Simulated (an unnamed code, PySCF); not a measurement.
Gas-phase reaction (SMILES): CCC[C@H](C)O + 5 [H][H] (H2) → 5 C (CH4) + O (H2O); energy of full hydrogenation.

Each molecule is optimised on its own at B3LYP-D3(BJ)/def2-TZVP (unnamed code), one conformer each, not searched for the lowest. Cores are frozen in the correlated levels unless marked. Spin-orbit coupling is left out. Non-relativistic. CBS(X,Y): correlation extrapolated as X^-3; Hartree-Fock from the larger set. Thermal terms are rigid-rotor harmonic-oscillator values from B3LYP-D3(BJ) frequencies (unnamed code or PySCF) at 298.15 K and 1 atm. 1 Eh = 627.5095 kcal/mol.

```csv
species,"E, CCSD(T)/CBS(cc-pVTZ,cc-pVQZ) (unnamed code) (Eh)","E, wB97X-V/def2-TZVPD (unnamed code) (Eh)",H - E (Eh)
CCC[C@H](C)O,-272.65245,-273.01117,0.17355
[H][H] (H2),-1.17450,-1.17238,0.01336
C (CH4),-40.45816,-40.51531,0.04840
O (H2O),-76.37426,-76.43464,0.02495
```

Work out ΔE and ΔH at 298.15 K at the first level, then ΔH at the second.


1. ΔE = [5×(-40.45816) + (-76.37426)] - [(-272.65245) + 5×(-1.17450)] = -0.14011 Eh = -87.9 kcal/mol at CCSD(T)/CBS(cc-pVTZ,cc-pVQZ).
2. The terms H - E add up to 0.02660 Eh, so ΔH = (-0.14011 + (0.02660))×627.5095 = -71.2 kcal/mol.
3. At wB97X-V/def2-TZVPD the same steps give ΔE = -86.7 and ΔH = -70.0 kcal/mol, a shift of +1.2 from the first level.
4. Tabulated enthalpies of formation (CCC[C@H](C)O -74.3 kcal/mol, CRC Handbook; [H][H] (H2) 0.0 kcal/mol, zero by definition; C (CH4) -17.8 kcal/mol, ATcT 1.112; O (H2O) -57.8 kcal/mol, ATcT 1.112) give ΔH = -72.5, so the errors are +1.3 and +2.5 kcal/mol; the tables hold anharmonic motion, scalar relativity, and any other conformers, which both levels lack, and core correlation, which the frozen-core level lacks. G2/97 and CRC values are older and not checked against later work.
